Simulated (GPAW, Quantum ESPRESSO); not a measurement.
A Quantum ESPRESSO input for a self-consistent single point of TiZn3 (P1, 4 atoms in the cell) (DFT, PBEsol, plane waves, GBRV 1.5 ultrasoft (PBESOL) pseudopotentials):

```fortran
&CONTROL
 calculation = 'scf'
 prefix = 'scf'
 outdir = './out'
 pseudo_dir = './'
 tprnfor = .true.
 tstress = .true.
/
&SYSTEM
 ibrav = 0
 nat = 4
 ntyp = 2
 ecutwfc = 50
 ecutrho = 400
 occupations = 'smearing'
 smearing = 'fd'
 degauss = 0.0099958
/
&ELECTRONS
 conv_thr = 1.0d-9
 mixing_beta = 0.3
/
ATOMIC_SPECIES
Ti    47.8670  ti_pbesol_v1.4.uspp.F.UPF
Zn    65.3800  zn_pbesol_v1.uspp.F.UPF
ATOMIC_POSITIONS {crystal}
Ti   -0.0045880000    0.0097140000    0.0009940000
Zn    0.0024780000    0.4982150000    0.4954730000
Zn    0.5133130000    0.0046710000    0.5007250000
Zn    0.4887970000    0.4873990000    0.0028080000
K_POINTS {automatic}
5 5 5  0 0 0
CELL_PARAMETERS {angstrom}
   3.8032130000     0.0000000000     0.0000000000
   0.0000000000     3.8032130000     0.0000000000
   0.0000000000     0.0000000000     3.8032130000
```

**Question.** Translate this input to GPAW.

**Answer.** One input that does it (others would too):

```python
from ase import Atoms
from ase.units import GPa
from gpaw import GPAW, PW, FermiDirac

atoms = Atoms(['Ti', 'Zn', 'Zn', 'Zn'],
              cell=[[3.803213, 0.000000, 0.000000],
                    [0.000000, 3.803213, 0.000000],
                    [0.000000, 0.000000, 3.803213]],
              positions=[[-0.017449, 0.036944, 0.003780],
                         [0.009424, 1.894818, 1.884389],
                         [1.952239, 0.017765, 1.904364],
                         [1.858999, 1.853682, 0.010679]],
              pbc=True)

calc = GPAW(mode=PW(850),
            xc='PBEsol',
            kpts=(5, 5, 5),
            occupations=FermiDirac(0.136),
            nbands=-12,
            symmetry={'symmorphic': False, 'tolerance': 0.0005},
            maxiter=100)

atoms.calc = calc

energy = atoms.get_potential_energy()
print('Energy (eV):', round(energy, 6))
forces = atoms.get_forces()
print('Forces (eV/Ang):')
print(forces.round(5))
stress = atoms.get_stress()
print('Stress (GPa, Voigt):', (stress / GPa).round(4))
```

Basis settings and potentials, where a program has them, do not carry over. This input uses DFT PBEsol, plane waves, GPAW PAW datasets PBEsol (made by gpaw-setup).

The starting cell comes from a database of computed structures (which also holds hypothetical and non-ambient phases and stackings), without a prior relaxation at this level. Its atoms were displaced at random from the sites of space group no. 221. For this run, on top of that: lattice scaled by 0.98.
